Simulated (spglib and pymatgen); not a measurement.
**ZnPbO₃ in R3c**

```cif
data_O18Pb6Zn6
_chemical_formula_sum 'Zn6 Pb6 O18'
_space_group_name_H-M_alt 'R3c :H'
_space_group_IT_number 161
_space_group_name_Hall 'R 3 -2"c'
_cell_length_a 5.51679
_cell_length_b 5.51679
_cell_length_c 14.62110
_cell_angle_alpha 90.000
_cell_angle_beta 90.000
_cell_angle_gamma 120.000
loop_
_atom_site_label
_atom_site_type_symbol
_atom_site_symmetry_multiplicity
_atom_site_Wyckoff_symbol
_atom_site_fract_x
_atom_site_fract_y
_atom_site_fract_z
_atom_site_occupancy
Zn1 Zn 6 a 0.00000 0.00000 0.00004 1
Pb1 Pb 6 a 0.00000 0.00000 0.28224 1
O1 O 18 b 0.37429 0.02589 0.22234 1
```

### Question
Do the factor-group analysis of the Γ-point phonons.

### Answer
Point group 3m, 10 atoms in the primitive cell, 30 modes. Γ = 5A1 + 5A2 + 10E. Acoustic: A1 + E. IR active: 4A1 + 9E. Raman active: 4A1 + 9E. Silent: 5A2. (Labels as in phonopy's character tables, standard setting.)

The structure is the DFT-relaxed one (GGA, GGA+U or r2SCAN) of Materials Project entry mp-1078329. Worked out with spglib and pymatgen to 0.01 Å.
